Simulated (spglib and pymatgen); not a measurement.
Space group P4₂/nmc, origin choice 1 (No. 137); a = b = 8.327 Å, c = 11.736 Å, α = β = γ = 90.00°

| atom | site | symmetry | x | y | z |
|---|---|---|---|---|---|
| Zn | 8g | .m. | 0.2220 | 0.0000 | 0.1100 |
| Zn | 8g | .m. | 0.2804 | 0.0000 | 0.3862 |
| Zn | 8g | .m. | 0.0000 | 0.2468 | 0.3538 |
| As | 4c | 2mm. | 0.0000 | 0.0000 | 0.2468 |
| As | 4d | 2mm. | 0.5000 | 0.0000 | 0.2463 |
| As | 8f | ..2 | 0.2523 | 0.2523 | 0.0000 |

Primitive lattice vectors (Å):
```
 8.3268   0.0000   0.0000
 0.0000   8.3268   0.0000
 0.0000   0.0000  11.7358
```

Problem. Give the reciprocal lattice vectors (with 2π) and the volume of the Brillouin zone.

Solution. rows in 1/Å:
```
0.7546  0.0000  0.0000
0.0000  0.7546  0.0000
0.0000  0.0000  0.5354
```

Zone volume 0.3048 Å⁻³.

Problem. How many irreducible k-points remain of a Γ-centred 4×4×4 mesh, with time reversal?

Solution. 18 of 64.

The structure is the DFT-relaxed one (GGA, GGA+U or r2SCAN) of Materials Project entry mp-15700. Worked out with spglib and pymatgen to 0.01 Å.
